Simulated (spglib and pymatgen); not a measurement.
## Tm$_{3}$Ru: a form to analyse

```
CELL_PARAMETERS angstrom
      7.20781     0.00000     0.00000
      0.00000     8.94637     0.00000
      0.00000     0.00000     6.19960
ATOMIC_POSITIONS crystal
  Tm 0.04255 0.25000 0.62927
  Tm 0.95745 0.75000 0.37073
  Tm 0.45745 0.75000 0.12927
  Tm 0.54255 0.25000 0.87073
  Tm 0.17549 0.06392 0.16936
  Tm 0.82451 0.93608 0.83064
  Tm 0.32451 0.93608 0.66936
  Tm 0.67549 0.06392 0.33064
  Tm 0.67549 0.43608 0.33064
  Tm 0.32451 0.56392 0.66936
  Tm 0.82451 0.56392 0.83064
  Tm 0.17549 0.43608 0.16936
  Ru 0.38520 0.25000 0.46664
  Ru 0.61480 0.75000 0.53336
  Ru 0.11480 0.75000 0.96664
  Ru 0.88520 0.25000 0.03336
```

**Question.** Give the reciprocal lattice vectors (with 2π) and the volume of the Brillouin zone.

**Answer.** rows in 1/Å:
```
0.8717  0.0000  0.0000
0.0000  0.7023  0.0000
0.0000  0.0000  1.0135
```

Zone volume 0.6205 Å⁻³.

**Question.** How many irreducible k-points remain of a Γ-centred 5×4×6 mesh, with time reversal?

**Answer.** 36 of 120.

Coordinates from mp-1207837 of the Materials Project (computed, not measured). Worked out with spglib and pymatgen to 0.01 Å.
